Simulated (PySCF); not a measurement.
Gas-phase reaction: GeH4 + 2 Cl → GeH3Cl + HCl

Method: PySCF energies plus ideal-gas RRHO corrections (1 bar). † marks an energy on the PBE0/def2-TZVP geometry and frequencies; other levels use their own. MP2 and CCSD(T) freeze the core. 6-31G* has spherical d functions here. Open shells (unrestricted): Cl (multiplicity 2, electronic degeneracy 6); the rest are closed-shell singlets. Spin-orbit splitting is ignored; it lowers the true energy and changes the entropy of Cl. B3LYP is the form with VWN-RPA correlation. Ge: all electrons, no relativistic terms. MP2 isn't extrapolated to the basis-set limit; its ΔH°(298 K) is -446.4 kJ in def2-SVP and -498.4 kJ in def2-TZVPP. CCSD(T) isn't extrapolated to the basis-set limit; its ΔH°(298 K) is -423.9 kJ in def2-SVP and -465.8 kJ in def2-TZVPP. The harmonic model lacks anharmonicity and excited electronic states, which grow with temperature; levels with a mode under 35 cm⁻¹ are left out.

| level | ΔE electronic, kJ | ΔH°(298 K), kJ | ΔS°(298 K), J/K | ΔG°(1800 K), kJ |
|---|---|---|---|---|
| B3LYP/6-31G* | -435 | -434 | -102 | -243 |
| CCSD(T)/def2-SVP† | -426 | -424 | -103 | -232 |
| CCSD(T)/def2-TZVPP† | -468 | -466 | -103 | -274 |
| HF/6-31G* | -306 | -303 | -103 | -111 |
| MP2/def2-TZVPP† | -500 | -498 | -103 | -307 |
| PBE/def2-TZVP† | -495 | -493 | -103 | -301 |
| PBE0/def2-SVP† | -471 | -469 | -103 | -277 |
| r2SCAN/def2-TZVP† | -487 | -485 | -103 | -293 |
| ωB97M-V/def2-TZVP† | -490 | -488 | -103 | -296 |
| ωB97X-V/def2-TZVP† | -484 | -482 | -103 | -290 |
ΔH° is lowest at MP2/def2-TZVPP† and highest at HF/6-31G*. No reference value is set beside these.
